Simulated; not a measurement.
Input:
A basis named .json is the Basis Set Exchange file of that set.

Input for the program:
```yaml
crystal:
  periodic: [false, false, false]
  atoms:
    - {symbol: C, position_ang: [1.96601888, -0.04946700, 0.02348370]}
    - {symbol: C, position_ang: [0.57907771, -0.38130044, -0.23869574]}
    - {symbol: O, position_ang: [0.32078892, -1.40999237, -0.93508615]}
    - {symbol: C, position_ang: [-0.57244963, 0.50190317, 0.31965868]}
    - {symbol: O, position_ang: [-0.22203995, 1.44806459, 0.96342809]}
    - {symbol: C, position_ang: [-1.97955507, 0.09928933, 0.00949435]}
    - {symbol: H, position_ang: [2.14831392, 0.97650191, -0.32277561]}
    - {symbol: H, position_ang: [2.65476464, -0.75609138, -0.42993541]}
    - {symbol: H, position_ang: [2.10704285, 0.01662186, 1.11044446]}
    - {symbol: H, position_ang: [-2.16167286, 0.09446527, -1.07086697]}
    - {symbol: H, position_ang: [-2.20426509, -0.89614213, 0.40823284]}
    - {symbol: H, position_ang: [-2.65815279, 0.81412665, 0.46870619]}
    - {symbol: H, position_ang: [-0.63457375, -1.57661035, -1.07418699]}
basis:
  gaussian:
    orbitals: def2-QZVPP.json
hamiltonian:
  xc: {name: PBE0}
total_charge: 1
```

### Question
Which total energy does the run end on?

### Answer
-306.57059 Eh (PBE0/def2-QZVPP). The basis has 552 functions.

It need not be the lowest isomer of its formula.
